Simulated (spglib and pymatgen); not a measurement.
## DySiRu2C: a form to analyse

```
CELL_PARAMETERS angstrom
      1.90522    -5.56794     0.00000
      1.90522     5.56794     0.00000
      0.00000     0.00000     7.16160
ATOMIC_POSITIONS crystal
  Dy 0.95250 0.04750 0.75000
  Dy 0.04750 0.95250 0.25000
  Si 0.76897 0.23103 0.25000
  Si 0.23103 0.76897 0.75000
  Ru 0.66390 0.33610 0.94305
  Ru 0.33610 0.66390 0.05695
  Ru 0.33610 0.66390 0.44305
  Ru 0.66390 0.33610 0.55695
  C  0.50000 0.50000 0.00000
  C  0.50000 0.50000 0.50000
```

Question: Compute the reciprocal basis b1, b2, b3 (a_i·b_j = 2π δ_ij).

Answer: rows in 1/Å:
```
 1.6489  -0.5642   0.0000
 1.6489   0.5642   0.0000
 0.0000   0.0000   0.8773
```

Zone volume 1.633 Å⁻³.

Question: Reduce the Γ-centred 12×12×6 Monkhorst–Pack mesh by symmetry and time reversal: how many points are left?

Answer: 172 of 864.

Structure: Materials Project mp-570595, relaxed with DFT. By spglib and pymatgen, symprec 0.01 Å.
